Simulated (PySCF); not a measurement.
Gas-phase reaction: 2 CO₂ + 2 CH₄ ⇌ C₄H₈ (isobutene) + 4 O

Computed with PySCF and rigid-rotor harmonic-oscillator thermochemistry at 1 bar. The comparison is the NASA 1993 polynomial table, which mixes measured and estimated data. † marks an energy on the PBE0/def2-TZVP geometry and frequencies; other levels use their own. MP2 freezes the core. Open shells (unrestricted): O (multiplicity 3); the rest are closed-shell singlets. Spin-orbit splitting is ignored; it lowers the true energy and changes the entropy of O. MP2 isn't extrapolated to the basis-set limit.

Levels: a) LDA/def2-TZVP†; b) HF/def2-TZVP†; c) MP2/def2-SVP†; d) PBE/def2-SVP; e) ωB97M-V/def2-TZVP†.

Problem. Order the levels by the distance of their ΔH°(298 K) from the table for this reaction, closest first.

Solution. e (+2 kJ), c (+30 kJ), d (+183 kJ), a (+422 kJ), b (-806 kJ)

The table gives 1916 kJ. The order holds for this reaction alone, and for the 1993 entries, some of which have been revised since.
